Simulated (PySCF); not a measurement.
Gas-phase reaction: GaH₃ + NH₃ → GaNH₂ + 4 H

Computed with PySCF and rigid-rotor harmonic-oscillator thermochemistry at 1 bar. † marks an energy on the PBE0/def2-TZVP geometry and frequencies; other levels use their own. CCSD(T) freezes the core. 6-31G* has spherical d functions here. Open shells (unrestricted): H (multiplicity 2); the rest are closed-shell singlets. Ga: all electrons, no relativistic terms. GaH₃, GaNH₂: computed as isolated molecules; such fragments, hydroxides, amides, oligomers or adducts are transient or little studied in the gas. CCSD(T) isn't extrapolated to the basis-set limit; its ΔH°(298 K) is 833.2 kJ in def2-SVP and 871.9 kJ in def2-TZVPP. The harmonic model lacks anharmonicity and excited electronic states, which grow with temperature; levels with a mode under 35 cm⁻¹ are left out.

ΔH° and ΔS° at 298 K: BLYP/def2-TZVP† 838 kJ, 299 J/K; CCSD(T)/def2-TZVPP† 872 kJ, 299 J/K; HF/6-31G* 673 kJ, 298 J/K.

Problem. With the heat capacities included, give log10 K (1 bar) at 500, 1000, 1400, 1600, 2000 K from BLYP/def2-TZVP†, CCSD(T)/def2-TZVPP†, HF/6-31G*.

Solution. 
```
T (K)  BLYP/def2-TZVP†  CCSD(T)/def2-TZVPP†  HF/6-31G*
-----  ---------------  -------------------  ---------
500              -71.6                -75.1      -54.4
1000             -26.9                -28.7      -18.3
1400             -13.9                -15.2       -7.8
1600              -9.8                -10.9       -4.4
2000              -4.1                 -5.0        0.2
```
